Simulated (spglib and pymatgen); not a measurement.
Simulated powder pattern, Cu Kα1, λ = 1.54056 Å (kinematic, ideal powder, no thermal factors, no anomalous dispersion; the 14 strongest lines at most, above 1 %, up to 2θ = 90°):

```json
[
 {"2θ (°)": "14.08", "I/Imax (%)": "48"},
 {"2θ (°)": "20.05", "I/Imax (%)": "43"},
 {"2θ (°)": "28.39", "I/Imax (%)": "44"},
 {"2θ (°)": "28.44", "I/Imax (%)": "59"},
 {"2θ (°)": "31.82", "I/Imax (%)": "28"},
 {"2θ (°)": "35.00", "I/Imax (%)": "48"},
 {"2θ (°)": "40.58", "I/Imax (%)": "71"},
 {"2θ (°)": "40.62", "I/Imax (%)": "78"},
 {"2θ (°)": "40.74", "I/Imax (%)": "100"},
 {"2θ (°)": "45.77", "I/Imax (%)": "20"},
 {"2θ (°)": "58.86", "I/Imax (%)": "37"},
 {"2θ (°)": "73.86", "I/Imax (%)": "18"},
 {"2θ (°)": "73.94", "I/Imax (%)": "24"},
 {"2θ (°)": "87.93", "I/Imax (%)": "20"}
]
```

To which candidate does the pattern belong?
A) AlFe3C, Pm-3m (No. 221), a = b = c = 3.7898 Å, α = β = γ = 90.00°
B) GdHoAl6, P-6m2 (No. 187), a = b = 6.2656 Å, c = 4.5901 Å, α = β = 90.00°, γ = 120.00°
C) AlFe3H, Pm-3m (No. 221), a = b = c = 3.6995 Å, α = β = γ = 90.00°
D) Gd(Al2Fe)4, I4/mmm (No. 139), a = b = 8.8851 Å, c = 5.1037 Å, α = β = γ = 90.00°

D, Gd(Al2Fe)4, I4/mmm (No. 139), a = b = 8.8851 Å, c = 5.1037 Å, α = β = γ = 90.00°

Other candidates: AlFe3H, DFT-relaxed, Materials Project mp-1206123; GdHoAl6, DFT-relaxed, Materials Project mp-1224644; AlFe3C, DFT-relaxed, Materials Project mp-22793.

Structure: Materials Project mp-1104719, relaxed with DFT. Analysis: spglib and pymatgen, 0.01 Å.
